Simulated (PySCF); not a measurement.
Gas-phase reaction: GeF4 + O = GeO + 4 F

Method: PySCF energies plus ideal-gas RRHO corrections (1 bar). † marks an energy on the PBE0/def2-TZVP geometry and frequencies; other levels use their own. Open shells (unrestricted): O (multiplicity 3), F (multiplicity 2); the rest are closed-shell singlets. Spin-orbit splitting is ignored; it lowers the true energy and changes the entropy of O, F. Ge: all electrons, no relativistic terms.

PBE/def2-SVP gives ΔH°(298 K) = 1253 kJ.

Task: What do BLYP/def2-TZVP†, M06-2X/def2-TZVP†, PBE0/def2-QZVP† give?

Result: BLYP/def2-TZVP†: 1182 kJ; M06-2X/def2-TZVP†: 1306 kJ; PBE0/def2-QZVP†: 1226 kJ. For scale, ΔH°(298 K) is 1253 kJ at this level, 1237 kJ at ωB97M-V/def2-TZVP†, and runs from 622 to 1458 kJ over the 20 levels computed († marks an energy on the PBE0/def2-TZVP geometry).
